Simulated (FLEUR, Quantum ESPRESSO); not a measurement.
A Quantum ESPRESSO input for a self-consistent single point of NaI (P1, 2 atoms in the cell) (DFT, PBE, plane waves, SSSP 1.1.2 efficiency (PBE) pseudopotentials):

```fortran
&control
    calculation = 'scf'
    prefix = 'nai'
    outdir = './tmp/'
    pseudo_dir = './'
    verbosity = 'high'
    tprnfor = .true.
    tstress = .true.
/
&system
    ibrav = 0
    nat = 2
    ntyp = 2
    ecutwfc = 40
    ecutrho = 320
    occupations = 'smearing'
    smearing = 'fermi-dirac'
    degauss = 0.00147
/
&electrons
    conv_thr = 1.0d-10
    mixing_beta = 0.7
/
ATOMIC_SPECIES
Na    22.9898  na_pbe_v1.5.uspp.F.UPF
I    126.9045  I.pbe-n-kjpaw_psl.0.2.UPF
CELL_PARAMETERS bohr
   0.00000000     5.96072910     5.96072910
   5.96072910     0.00000000     5.96072910
   5.96072910     5.96072910     0.00000000
ATOMIC_POSITIONS alat
Na   -0.00422426   -0.00068306    0.00182999
I     0.71133104    0.70778985    0.70527679
K_POINTS automatic
5 5 5  0 0 0
```

Write the same calculation as an input for FLEUR.

One input that does it (others would too):

Input of the input generator:

```
scf NaI
&input film=f /
0.0000000000 5.9607290998 5.9607290998
5.9607290998 0.0000000000 5.9607290998
5.9607290998 5.9607290998 0.0000000000
1.0
1.0 1.0 1.0

2
11 0.0037980000 -0.0012100000 -0.0047640000
53 0.4962020000 0.5012100000 0.5047640000

&comp jspins=1 /
&kpt div1=5 div2=5 div3=5 /
&end /
```

```xml
<?xml version="1.0" encoding="UTF-8" standalone="no"?>
<fleurInput fleurInputVersion="0.39">
   <comment>
      scf NaI                                                                                             
   </comment>
   <calculationSetup>
      <cutoffs Kmax="4.0" Gmax="20.0" GmaxXC="20.0" numbands="0"/>
      <scfLoop itmax="80" minDistance="0.00001" maxIterBroyd="15" imix="Anderson" alpha="0.05" precondParam="0.0" spinf="2.0"/>
      <coreElectrons ctail="T" frcor="F" kcrel="0" coretail_lmax="0"/>
      <xcFunctional name="pbe" relativisticCorrections="F"/>
      <magnetism jspins="1"/>
      <soc l_soc="F" theta="0.0" phi="0.0" spav="F"/>
      <expertModes spex="0" secvar="F"/>
      <geometryOptimization l_f="T" forcealpha="1.0" forcemix="BFGS" epsdisp="0.00001" epsforce="0.00001"/>
      <ldaU l_linMix="F" mixParam="0.05" spinf="1.0"/>
   </calculationSetup>
   <cell>
      <bzIntegration valenceElectrons="32.0" mode="hist" fermiSmearingEnergy="0.00073499">
         <kPointListSelection listName="default-1"/>
         <!-- k-points included here -->
         <xi:include xmlns:xi="http://www.w3.org/2001/XInclude" href="kpts.xml"> </xi:include>
      </bzIntegration>
      <!-- symmetry operations included here -->
      <xi:include xmlns:xi="http://www.w3.org/2001/XInclude" href="sym.xml"> </xi:include>
      <bulkLattice scale="1.0">
         <bravaisMatrix>
            <row-1>    0.0000000000000000     5.9607290998000000     5.9607290998000000</row-1>
            <row-2>    5.9607290998000000     0.0000000000000000     5.9607290998000000</row-2>
            <row-3>    5.9607290998000000     5.9607290998000000     0.0000000000000000</row-3>
         </bravaisMatrix>
      </bulkLattice>
   </cell>
   <atomSpecies>
      <species name="Sodium (Na)" element="Na" atomicNumber="11">
         <mtSphere radius="2.66" gridPoints="879" logIncrement="0.013"/>
         <atomicCutoffs lmax="7" lnonsphr="5"/>
         <electronConfig flipSpins="F">
            <coreConfig>(1s1/2)</coreConfig>
            <valenceConfig>(2s1/2) (2p1/2) (2p3/2) (3s1/2)</valenceConfig>
            <stateOccupation state="(3s1/2)" spinUp="0.5" spinDown="0.5"/>
         </electronConfig>
         <energyParameters s="3" p="2" d="3" f="4"/>
         <lo type="SCLO" l="0" n="2" eDeriv="0"/>
         <lo type="HELO" l="1" n="3" eDeriv="0"/>
         <lo type="HELO" l="1" n="3" eDeriv="1"/>
         <lo type="SCLO" l="2" n="3" eDeriv="2"/>
         <lo type="SCLO" l="3" n="4" eDeriv="2"/>
      </species>
      <species name="Iodine (I)" element="I" atomicNumber="53">
         <mtSphere radius="2.66" gridPoints="879" logIncrement="0.015"/>
         <atomicCutoffs lmax="7" lnonsphr="5"/>
         <electronConfig flipSpins="F">
            <coreConfig>(1s1/2) (2s1/2) (2p1/2) (2p3/2) (3s1/2) (3p1/2) (3p3/2) (4s1/2) (3d3/2) (3d5/2)</coreConfig>
            <valenceConfig>(4p1/2) (4p3/2) (5s1/2) (4d3/2) (4d5/2) (5p1/2) (5p3/2)</valenceConfig>
            <stateOccupation state="(5p1/2)" spinUp="0.8333333333333" spinDown="0.8333333333333"/>
            <stateOccupation state="(5p3/2)" spinUp="1.6666666666667" spinDown="1.6666666666667"/>
         </electronConfig>
         <energyParameters s="5" p="5" d="5" f="4"/>
         <lo type="SCLO" l="1" n="4" eDeriv="0"/>
         <lo type="SCLO" l="1" n="4" eDeriv="1"/>
         <lo type="SCLO" l="2" n="4" eDeriv="0"/>
         <lo type="SCLO" l="2" n="4" eDeriv="1"/>
         <lo type="SCLO" l="0" n="5" eDeriv="2"/>
         <lo type="SCLO" l="3" n="4" eDeriv="2"/>
      </species>
   </atomSpecies>
   <atomGroups>
      <atomGroup species="Sodium (Na)">
         <relPos label="                   1">.0037980000 -.0012100000 -.0047640000</relPos>
         <force calculate="T" relaxXYZ="TTT"/>
      </atomGroup>
      <atomGroup species="Iodine (I)">
         <relPos label="                   2">.4962020000 -.4987900000 -.4952360000</relPos>
         <force calculate="T" relaxXYZ="TTT"/>
      </atomGroup>
   </atomGroups>
   <output dos="F" band="F" slice="F">
      <checks vchk="F" cdinf="F"/>
      <bandDOS minEnergy="-.5*Htr" maxEnergy="0.5*Htr" sigma="0.015" storeEVData="T"/>
      <vacuumDOS vacdos="F" integ="F" star="F" nstars="0" locx1="0.0" locy1="0.0" locx2="0.0" locy2="0.0" nstm="0" tworkf="0.0"/>
      <unfoldingBand unfoldBand="F" supercellX="1" supercellY="1" supercellZ="1"/>
      <plotting iplot="0" polar="F">
         <plot TwoD="T" vec1="  1.0  0.0  0.0" vec2="  0.0  1.0  0.0" vec3="  0.0  0.0  1.0" zero="  0.0  0.0  0.0" file="plot"/>
      </plotting>
      <chargeDensitySlicing numkpt="0" minEigenval="0.0" maxEigenval="0.0" nnne="0" pallst="F"/>
      <specialOutput eonly="F"/>
      <magneticCircularDichroism mcd="F" energyLo="-10.0" energyUp="0.0"/>
   </output>
  <!-- We include the file relax.xml here to enable relaxations (see documentation) -->
  <xi:include xmlns:xi="http://www.w3.org/2001/XInclude" href="relax.xml"> <xi:fallback/> </xi:include>
</fleurInput>
```

Basis, cutoffs, solver keys and any potentials are the target program's own. This input uses DFT, PBE, all-electron FLAPW (FLEUR), scalar-relativistic valence.

The starting cell comes from a database of computed structures (which also holds hypothetical and non-ambient phases and stackings), without a prior relaxation at this level. Its atoms were displaced at random from the sites of space group no. 225. For this run, on top of that: lattice scaled by 0.98.
